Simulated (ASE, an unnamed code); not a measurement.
# Localised basis functions on Ge(111) slab, H on both faces (54 atoms)

Wanted: errors and times of a linear-scaling basis for Ge(111) slab, H on both faces (54 atoms). A setting counts as converged where the r.m.s. difference of forces stays under 1 % of the r.m.s. force.

Method: Kohn-Sham DFT, PBE, PAW (set soft_2), plane waves, in the unnamed code.

## (1) Starting point

The cell holds 54 atoms: 36 Ge and 18 H. Its edges and angles: a = 12.002 Å, b = 12.002 Å, c = 19.143 Å, α = 90.0°, β = 90.0°, γ = 120.0°. It derives from Ge (diamond-structure). Diamond-structure Ge (a = 5.658 Å), (111) slab of 4 atomic planes, 3 x 3 surface cells, H on the broken bonds of both faces, 12 Å of vacuum; displaced by a Gaussian of 0.02 Å. Regions: slab, 36 atoms (36 Ge); hydrogen, 18 atoms (18 H). Vacuum lies along c.

Before any run, some limits are plain. Beside vacuum, support functions can miss their usual error bounds without a warning. Sampling is at Γ alone, for a cell whose shortest periodic width is 10 Å.

## (2) Plane-wave single point

The first run fixes the reference, at a cutoff of 420 eV.

input.yaml

```yaml
crystal:
  lattice:
    - [12.00243, 0.0, 0.0]
    - [-6.00122, 10.39441, 0.0]
    - [0.0, 0.0, 19.14331]
  atoms:
    - { symbol: Ge, position: [0.44325, 0.88723, 0.43388] }
    - { symbol: Ge, position: [0.66923, 0.00218, 0.39427] }
    - { symbol: Ge, position: [0.22026, 0.77599, 0.6078] }
    - { symbol: Ge, position: [0.44486, 0.8872, 0.56407] }
    - { symbol: Ge, position: [0.44252, 0.55399, 0.43738] }
    - { symbol: Ge, position: [0.66879, 0.66799, 0.39368] }
    - { symbol: Ge, position: [0.22236, 0.44213, 0.60683] }
    - { symbol: Ge, position: [0.44515, 0.55858, 0.56362] }
    - { symbol: Ge, position: [0.77637, 0.88969, 0.43769] }
    - { symbol: Ge, position: [0.99946, 0.99852, 0.39211] }
    - { symbol: Ge, position: [0.55724, 0.77555, 0.60503] }
    - { symbol: Ge, position: [0.77914, 0.88876, 0.56559] }
    - { symbol: Ge, position: [0.44317, 0.22092, 0.43635] }
    - { symbol: Ge, position: [0.66673, 0.33261, 0.39393] }
    - { symbol: Ge, position: [0.22222, 0.11146, 0.60653] }
    - { symbol: Ge, position: [0.44593, 0.22183, 0.56492] }
    - { symbol: Ge, position: [0.77595, 0.55572, 0.43628] }
    - { symbol: Ge, position: [0.9965, 0.6642, 0.39369] }
    - { symbol: Ge, position: [0.5592, 0.44863, 0.60625] }
    - { symbol: Ge, position: [0.77905, 0.55717, 0.56412] }
    - { symbol: Ge, position: [0.11235, 0.89035, 0.43746] }
    - { symbol: Ge, position: [0.33041, 0.99725, 0.39207] }
    - { symbol: Ge, position: [0.88938, 0.77815, 0.60667] }
    - { symbol: Ge, position: [0.10949, 0.88777, 0.56304] }
    - { symbol: Ge, position: [0.77789, 0.22247, 0.43625] }
    - { symbol: Ge, position: [0.00012, 0.33574, 0.39323] }
    - { symbol: Ge, position: [0.5559, 0.10943, 0.60687] }
    - { symbol: Ge, position: [0.78023, 0.2204, 0.56325] }
    - { symbol: Ge, position: [0.1118, 0.55712, 0.43453] }
    - { symbol: Ge, position: [0.3357, 0.66971, 0.39309] }
    - { symbol: Ge, position: [0.89111, 0.44474, 0.6071] }
    - { symbol: Ge, position: [0.11054, 0.55309, 0.56264] }
    - { symbol: Ge, position: [0.10915, 0.22341, 0.43774] }
    - { symbol: Ge, position: [0.33364, 0.33311, 0.39242] }
    - { symbol: Ge, position: [0.88965, 0.11199, 0.6082] }
    - { symbol: Ge, position: [0.10919, 0.22102, 0.56434] }
    - { symbol: H, position: [0.66653, 0.00039, 0.31335] }
    - { symbol: H, position: [0.22437, 0.77925, 0.68647] }
    - { symbol: H, position: [0.66485, 0.66459, 0.31294] }
    - { symbol: H, position: [0.22301, 0.44666, 0.68728] }
    - { symbol: H, position: [0.99864, 0.00081, 0.31438] }
    - { symbol: H, position: [0.5554, 0.77759, 0.6867] }
    - { symbol: H, position: [0.66484, 0.33075, 0.31295] }
    - { symbol: H, position: [0.2195, 0.10822, 0.68576] }
    - { symbol: H, position: [0.99559, 0.66439, 0.31298] }
    - { symbol: H, position: [0.55742, 0.44562, 0.68737] }
    - { symbol: H, position: [0.33612, 0.00359, 0.31239] }
    - { symbol: H, position: [0.88933, 0.77917, 0.68707] }
    - { symbol: H, position: [0.00159, 0.33277, 0.3163] }
    - { symbol: H, position: [0.55833, 0.11202, 0.68641] }
    - { symbol: H, position: [0.33285, 0.66752, 0.31382] }
    - { symbol: H, position: [0.88867, 0.44346, 0.68692] }
    - { symbol: H, position: [0.33418, 0.3363, 0.31316] }
    - { symbol: H, position: [0.88807, 0.11216, 0.68659] }
kpoints:
  mp_grid: { grid: [1, 1, 1] }
hamiltonian:
  xc: pbe
scf:
  occupations: { method: fixed }
output:
  forces: true
  populations: true
  dos:
    method: { smearing: { sigma: 0.08 } }
    de: 0.1
    projected:
      site_lists:
        Ge: [Ge]
        H: [H]
        slab: [0, 1, 2, 3, 4, 5, 6, 7, 8, 9, 10, 11, 12, 13, 14, 15, 16, 17, 18, 19, 20, 21, 22, 23, 24, 25, 26, 27, 28, 29, 30, 31, 32, 33, 34, 35]
        hydrogen: [36, 37, 38, 39, 40, 41, 42, 43, 44, 45, 46, 47, 48, 49, 50, 51, 52, 53]
  eigenvalues: true
  write_density: true
  write_potential: true
  volumetric_format: npy
```

Launch:

```
dft run input.yaml --threads 8 --pin off --max-ram 15872MiB --backend cpu --events-out ev --progress --plain --runs-dir out
```

Numbers of over 12 decimals in the logs are rounded to 6 here.

The log of the run:

```text
Engine: dft, aarch64-unknown-linux-gnu
Pseudopotentials: kind: paw
Pseudopotential: Ge, paw, valence charge 14, recommended cutoff 420 eV (normal), Ge.paw
Pseudopotential: H, paw, valence charge 1, recommended cutoff 420 eV (normal), H.paw
[... 5 lines on functional and potentials left out ...]
Crystal: 54 atoms, lattice volume = 2388.284 Å³
Basis set: ecut = 420 eV, 46521 PW (Γ), exchange–correlation on 162×162×256 points (8 copies of the dense FFT grid, shifted against one another)
Bands: 315, of which v1, the nominal top of the filled ones, is band 261 counted from 1 (260 counted from 0)
Symmetry: 1 space group operations
Space group: P1 (ITA 1), of the structure as read, at distance tolerance 1.3e-4 Å
k-points: 1
[... 5 lines on functional and potentials left out ...]
Initial density: superposition of atomic densities (neutral atoms: chi_scale 0, normalization atom), corrected by the library's trained network
Initial wavefunctions: pseudopotential atomic-orbital guess
Functional: x = pbe(κ = 0.804, μ = 0.219515), c = pbe(β = 0.066725)
SCF iter   1: F=—  HF=-154893.214514 eV  |F-HF|=—  |Δ(HF+E_count)|=         —  Δρ=2.93e-3  dr2=2.27e-1  ethr=1.77e-3  ⟨swp⟩=5.0  Hψ=971  notcnv=0  defer=51
preconditioner: auto → Resta (q_TF=auto, 2.117 Å⁻¹)  ε∞=1.6  [insulator: Δε(μ)=0.800 eV  Ē_g=21.751 eV  n_scr=378 (ndim 8)  ℏωp=17.4 eV  f_vac=0.588  ε∞_Penn≈1.6  vacuum switching on, ρ_ref=3.4e-2 e/Å³]
SCF iter   2: F=—  HF=-154893.161757 eV  |F-HF|=—  |Δ(HF+E_count)|=   5.28e-2  Δρ=1.40e-3  dr2=4.46e-2  ethr=4.34e-5  ⟨swp⟩=3.0  Hψ=626  notcnv=0  defer=52
SCF iter   3: F=—  HF=-154893.166674 eV  |F-HF|=—  |Δ(HF+E_count)|=   4.92e-3  Δρ=5.74e-4  dr2=2.40e-2  ethr=8.55e-6  ⟨swp⟩=3.0  Hψ=526  notcnv=0  defer=52
SCF iter   4: F=—  HF=-154893.162093 eV  |F-HF|=—  |Δ(HF+E_count)|=   4.58e-3  Δρ=1.85e-4  dr2=1.38e-3  ethr=4.61e-6  ⟨swp⟩=2.0  Hψ=326  notcnv=0  defer=52
SCF iter   5: F=—  HF=-154893.162099 eV  |F-HF|=—  |Δ(HF+E_count)|=   6.10e-6  Δρ=7.19e-5  dr2=5.13e-4  ethr=2.64e-7  ⟨swp⟩=2.0  Hψ=483  notcnv=0  defer=52
SCF iter   6: F=—  HF=-154893.162069 eV  |F-HF|=—  |Δ(HF+E_count)|=   2.98e-5  Δρ=3.76e-5  dr2=1.33e-4  ethr=9.82e-8  ⟨swp⟩=2.0  Hψ=314  notcnv=0  defer=48
SCF iter   7: F=—  HF=-154893.162066 eV  |F-HF|=—  |Δ(HF+E_count)|=   2.96e-6  Δρ=1.70e-5  dr2=8.37e-6  ethr=2.54e-8  ⟨swp⟩=2.0  Hψ=334  notcnv=0  defer=46
SCF iter   8: F=—  HF=-154893.162072 eV  |F-HF|=—  |Δ(HF+E_count)|=   6.11e-6  Δρ=4.17e-6  dr2=1.03e-6  ethr=1.60e-9  ⟨swp⟩=2.0  Hψ=576  notcnv=0  defer=46
SCF iter   9: F=—  HF=-154893.162073 eV  |F-HF|=—  |Δ(HF+E_count)|=   1.07e-7  Δρ=1.59e-6  dr2=1.24e-7  ethr=1.97e-10  ⟨swp⟩=3.0  Hψ=610  notcnv=0  defer=46
SCF iter  10: F=-154893.162073 eV  HF=-154893.162073 eV  |F-HF|=8.32e-9  |Δ(HF+E_count)|=   1.84e-8  Δρ=5.65e-7  dr2=1.74e-8  ethr=1.92e-11  ⟨swp⟩=17.0  Hψ=2313  notcnv=0
SCF 1 converged in 10 iterations: F = -154893.162073 eV  dr2 = 1.74e-8
  greatest PAW one-centre occupation: 0.998 electrons in one spin orbital (limit 2), on the Ge atom at site 25 (counted from 0), in its partial waves of l = 2
WARN: The output density's exchange-correlation potential varies sharply where the density is thin. Do not read a vacuum level from v_tot or v_xc, or from such a field of the output density. On a cell that repeats whose density bears no net charge and no dipole along the vacuum's axis use v_es (v_loc + v_h of the components); [...]
SCF converged after 10 iterations
Free energy (F): -154893.162073 eV
Harris-Foulkes:  -154893.162073 eV  (|F-HF|=8.32e-9)
Internal energy: -154893.162073 eV  (E = F + TS)
E sigma→0 (E₀):  -154893.162073 eV
Fermi energy:    0.189619 eV
--- Per-component energies (eV) ---
  E_band       = -9525.204683
  E_kinetic    = 4263.046319
  E_local      = -372964.919700  (includes V_loc(G=0)·N_el)
  E_nonlocal   = 15134.280648
  E_hartree    = 178961.058583
  E_xc         = -2872.869022
  E_vxc        = -2523.056642  (∫ρ·V_xc dr)
  E_paw        = -72768.090292  (= ΣΔE_a)
  E_vpaw       = -11356.663466  (= ΣTr[D̂ρ^β])
  E_aug_tail   = -0.010704  (compensation charges beyond the density's cutoff)
  E_ewald      = 95354.342095
  E_smearing   = -0.000000  (= −TS)
  E_closure    = -0.000000  (closes the sum)
  Σ components = -154893.162073   (vs F -154893.162073, Δ=0.00e0)
--- Forces (eV/Å), atoms counted from 1 ---
  atom   1  Ge     0.10215387     0.55668251     0.37431545
  atom   2  Ge    -0.32501139    -0.23176344     0.06056225
  atom   3  Ge     0.16972562    -0.01498082    -1.11127825
  atom   4  Ge    -0.21109060    -0.08195101    -0.11866389
  atom   5  Ge     0.27137443     0.25058388    -0.55369211
  atom   6  Ge    -0.54820104    -0.09783306     0.34425536
  atom   7  Ge    -0.10825529     0.25434022    -0.34670104
  atom   8  Ge     0.13391869    -0.65556039     0.23966858
  atom   9  Ge     0.44498765    -0.01282962    -0.26424753
  atom  10  Ge    -0.19443954     0.26649884     1.54527918
  atom  11  Ge    -0.30414965     0.46746370     0.28477456
  atom  12  Ge    -0.02319409     0.17771282    -0.03648928
  atom  13  Ge     0.10819485    -0.11024209    -0.12473038
  atom  14  Ge    -0.24444811    -0.00777486     0.22321272
[...]
atom  53  H     -0.01288650    -0.00892349    -0.51382099
  atom  54  H     -0.00400604     0.01856329     0.80454863
  max |Σ_I F_I| component: 1.65e-5 eV/Å
--- Band table (eV) ---
  k-point 0: bands = ["-24.3674", "-24.3598", "-24.3585", "-24.3545", [... 299 levels ...], "4.6677", "4.6837", "4.6955", "5.0644", "5.0769", "5.0951", "5.1162", "5.1199", "5.1396", "5.1625", "5.3844", "5.3864"]
--- Löwdin populations: 54 sites ---
  site symbol       q [e]
     0     Ge     13.9861
     1     Ge     13.9130
     2     Ge     13.9131
[...]
53      H      1.0201
  spilling = 0.002652 (of n_electrons = 522.000000)
```

Elapsed: 13 s, on 8 threads of Arm Neoverse V2, shared host; peak memory 2.4 GiB.

The program notes that the exchange-correlation potential is rough where the density is thin.

Numbers from this run:

| Item | Value |
| --- | --- |
| free energy | -154893.1621 eV |
| free energy per atom | -2868.3919 eV/atom |
| SCF cycles | 10 |
| r.m.s. force component | 0.3714 eV/Å |
| longest force | 1.58 eV/Å |
| Fermi energy | 0.1896 eV |
| gap (highest filled to lowest empty level) | 0.7612 eV |
| potential in mid-vacuum, over the Fermi level | 4.252 eV |
| potential 4.5 Å over the upper face | 4.252 eV |
| potential 4.5 Å under the lower face | 4.251 eV |
| spilling of the projection | 0.002652 |

Length of the force by element:

```tsv
element	coordination	atoms	mean length of the force (eV/Å)	spread	least	most
Ge	all	36	0.596	0.334	0.068	1.58
H	all	18	0.422	0.360	0.0369	1.36
```

Löwdin charges by element (they lack the spilled electrons, 0.026 e an atom on average):

```tsv
element	coordination	atoms	mean charge (e)	spread	least	most
Ge	all	36	0.051	0.0378	0.0058	0.0996
H	all	18	-0.0252	0.0028	-0.0297	-0.0201
```

By region:

```tsv
region	atoms	mean length of the force (eV/Å)
slab	36	0.596
hydrogen	18	0.422
```

Density of states as counts of states in windows of 1 eV (from the Fermi level), total and the larger projections:

```tsv
from (eV)	to (eV)	total	slab	Ge p	Ge s	H s	hydrogen
-10	-9	7.4	6.9	1.9	5.1	0.4	0.4
-9	-8	6.5	5.5	1.5	4.0	1.0	1.0
-8	-7	17.9	15.5	6.2	9.2	2.2	2.2
-7	-6	12.1	10.2	4.5	5.7	1.8	1.8
-6	-5	2.0	1.3	0.8	0.5	0.7	0.7
-5	-4	20.0	16.0	15.5	0.5	3.7	3.7
-4	-3	20.0	15.7	14.9	0.7	4.1	4.1
-3	-2	25.9	23.6	23.3	0.3	2.2	2.2
-2	-1	16.1	15.3	15.2	0.1	0.7	0.7
-1	0	6.3	6.3	6.2	0.0	0.0	0.0
0	1	4.6	4.5	2.8	1.8	0.1	0.1
1	2	25.1	22.7	13.8	8.9	1.1	1.1
2	3	21.2	15.9	11.0	4.9	1.6	1.6
3	4	21.9	13.4	12.6	0.8	3.4	3.4
```

The curve was stored every 0.10 eV, coarse against its broadening of 0.08 eV, so these counts are rough.

With fixed occupations the program's Fermi level is the highest filled level.

Between -25 and -10 eV lie 386 more states.

The levels nearest the highest filled one (over half full), pooled over k-points and spins:

```tsv
level less the highest filled one (eV)	occupation
-1.20	2
-1.18	2
-0.754	2
-0.724	2
-0.0367	2
0	2
0.761	0
0.998	0
1.42	0
1.45	0
1.47	0
1.49	0
```

Planar average of the electrostatic potential energy along the normal, with the Fermi level as zero, after a running mean with a triangular window 4 Å wide at its base:

```tsv
height (Å)	potential energy (eV)
0.0	4.25
0.6	4.25
1.0	4.25
1.6	4.25
2.2	4.25
2.7	4.25
3.3	4.24
3.7	4.21
4.3	4.04
4.9	3.65
5.4	3.00
6.0	1.40
6.6	-0.93
7.0	-2.85
7.6	-4.64
8.1	-4.89
8.7	-4.00
9.3	-2.86
9.7	-2.73
10.3	-3.68
10.9	-4.79
11.4	-4.86
12.0	-3.45
12.4	-1.60
13.0	0.87
13.6	2.69
14.1	3.48
14.7	3.97
15.3	4.19
15.7	4.24
16.3	4.25
16.8	4.25
17.3	4.25
17.9	4.25
18.4	4.25
19.0	4.25
```

Electrostatic potential energy in the ca plane at fractional y = 0.000, with atoms of Ge and H within 0.2 Å of it. With pseudopotentials it is smooth inside the atoms' cores, unlike the true potential.

Ten even steps from '0' (-27 eV) to '9' (4 eV), each cell a mean:
```
99999999999999983440000589999999999999999999
99999999999999999875335899999999999999999999
99999999999999999998888889998888889999999999
99999999999999999999988788998777788999999999
99999999999999999999988788998877789999999999
99999999999999999998767889999888899999999999
99999999999999998873002689999999999999999999
99999999999999970240000379999999999999999999
99999999999999983450000489999999999999999999
99999999999999999986335789999999999999999999
99999999999999999998888889999888889999999999
99999999999999999999988789998777788999999999
99999999999999999999988889998877789999999999
99999999999999999998778899999988899999999999
99999999999999998873113789999999999999999999
99999999999999960230000489999999999999999999
99999999999999983540000589999999999999999999
99999999999999999975335789999999999999999999
99999999999999999998888889998888889999999999
99999999999999999999987788998777789999999999
99999999999999999999988788998877789999999999
99999999999999999998777889999888899999999999
99999999999999998863003789999999999999999999
99999999999999971230000489999999999999999999
```
Columns run along c (16.0 Å, from fractional 0.00 to 0.84 of the cell; values clipped at the 3rd and 97th percentile), rows up along a (12.0 Å). Atoms in or near the plane, at fractional coordinates: Ge at (0.39, 0.67), Ge at (0.39, 0.00), Ge at (0.39, 0.33), H at (0.31, 0.67), H at (0.31, 0.00), H at (0.31, 0.34).

Valence density in the ca plane at fractional y = 0.000, with atoms of Ge and H within 0.2 Å of it. It is the smooth field of the valence electrons, not physical close to the nuclei.

Ten steps, logarithmic in the rise over the least value, from '0' (0 e/Å³) to '9' (34 e/Å³), each cell a mean:
```
00000001222586210000000000000000000000000000
00000000011122110000000000000000000000000000
00000000000011100000011100000000000000000000
00000000000001100000111110000000000000000000
00000000000001110000111110000000000000000000
00000000000111110000000000000000000000000000
00000000111343210000000000000000000000000000
00000002323698310000000000000000000000000000
00000001222586310000000000000000000000000000
00000000001122110000000000000000000000000000
00000000000011100000011100000000000000000000
00000000000000100000111110000000000000000000
00000000000001100000111110000000000000000000
00000000000111100000000000000000000000000000
00000000111343110000000000000000000000000000
00000002323797310000000000000000000000000000
00000001222686210000000000000000000000000000
00000000001222110000000000000000000000000000
00000000000011100000011100000000000000000000
00000000000001110000111110000000000000000000
00000000000001110000111110000000000000000000
00000000000111100000000000000000000000000000
00000000111343110000000000000000000000000000
00000001333797310000000000000000000000000000
```
Columns run along c (16.0 Å, from fractional 0.16 to 1.00 of the cell), rows up along a (12.0 Å). Atoms in or near the plane, at fractional coordinates: Ge at (0.39, 0.67), Ge at (0.39, 0.00), Ge at (0.39, 0.33), H at (0.31, 0.67), H at (0.31, 0.00), H at (0.31, 0.34).

Mean Löwdin charges: Ge +0.05, H -0.03 e. Charges this small depend on the projection, at times even in sign. The largest share in the top eV of filled states is Ge p (100 % of the projected weight), and in the lowest eV of empty states Ge p (56 % of the projected weight). The potential stands 4.25 eV above the highest filled level over the upper face and 4.25 eV under the lower one, a reading of the ionisation potential at this level on the run's k-points.

## (3) Distances and neighbours

Bonds and neighbours are counted at the geometry of the runs.

Normalised to the volume that the atoms fill. g(r), total and by pair (bins of 0.1 Å):

```tsv
r (Å)	total	Ge-Ge	Ge-H	H-H
1.35	0.00	0.00	0.00	0.00
1.45	0.57	0.00	1.29	0.00
1.55	4.25	0.00	9.56	0.00
1.65	0.00	0.00	0.00	0.00
1.75	0.00	0.00	0.00	0.00
1.85	0.00	0.00	0.00	0.00
1.95	0.00	0.00	0.00	0.00
2.05	0.00	0.00	0.00	0.00
2.15	0.00	0.00	0.00	0.00
2.25	0.00	0.00	0.00	0.00
2.35	0.22	0.50	0.00	0.00
2.45	6.33	14.20	0.00	0.00
2.55	0.00	0.00	0.00	0.00
2.65	0.00	0.00	0.00	0.00
2.75	0.00	0.00	0.00	0.00
2.85	0.00	0.00	0.00	0.00
2.95	0.00	0.00	0.00	0.00
3.05	0.00	0.00	0.00	0.00
3.15	0.00	0.00	0.00	0.00
3.25	1.81	0.00	4.08	0.00
3.35	1.30	0.00	2.93	0.00
3.45	0.00	0.00	0.00	0.00
3.55	0.00	0.00	0.00	0.00
3.65	0.00	0.00	0.00	0.00
3.75	0.00	0.00	0.00	0.00
3.85	0.00	0.00	0.00	0.00
3.95	4.04	6.86	0.00	8.91
4.05	4.39	7.37	0.00	10.10
4.15	0.00	0.00	0.00	0.00
4.25	2.88	0.00	6.48	0.00
4.35	0.80	0.00	1.80	0.00
4.45	0.00	0.00	0.00	0.00
4.55	0.00	0.00	0.00	0.00
4.65	2.41	5.42	0.00	0.00
4.75	1.43	3.21	0.00	0.00
4.85	0.00	0.00	0.00	0.00
4.95	0.00	0.00	0.00	0.00
5.05	0.00	0.00	0.00	0.00
5.15	0.96	0.00	2.15	0.00
5.25	0.52	0.00	1.18	0.00
5.35	0.97	0.00	2.17	0.00
5.45	0.00	0.00	0.00	0.00
5.55	0.02	0.05	0.00	0.00
5.65	0.98	2.20	0.00	0.00
```

Bonds by pair of elements; cutoffs follow the first minimum of g(r), held within bounds set by covalent radii, and pairs that aren't listed don't count as bonded:

```tsv
pair A-B	cutoff (Å)	bonds	mean length (Å)	spread (Å)	shortest (Å)	B about A	A about B
Ge-Ge	2.88	63	2.45	0.024	2.39	3.5	3.5
Ge-H	1.89	18	1.53	0.023	1.47	0.5	1
```

How many atoms have how many bonded neighbours:

```tsv
element	mean	1	4
Ge	4	0	36
H	1	18	0
```

Bond angles (no mean is given where the spread exceeds 20°):

```tsv
angle	count	mean (°)	spread (°)
Ge-Ge-Ge	162	109	1
Ge-Ge-H	54	110	1.2
```

First main peaks of g(r), for some of the pairs, lie near 2.45 Å (Ge-Ge), 1.53 Å (Ge-H) and 4.00 Å (H-H). Counting bonds as in the table, all Ge atoms have 4 and all H atoms have 1 bonded neighbour. The Ge-Ge-Ge angle averages 109° with a spread of 1.0°.

(Part 1 of 2 ends here.)

[Logs are printed without paths, hosts, clocks, repeated set-up lines and the standing remarks that a program may print on its own settings, such as how far it seeks lower states.]

[Hosts, paths, dates, database ids (printed as entryN), source tags and the programs' standing remarks are cut or masked in the printed files.]
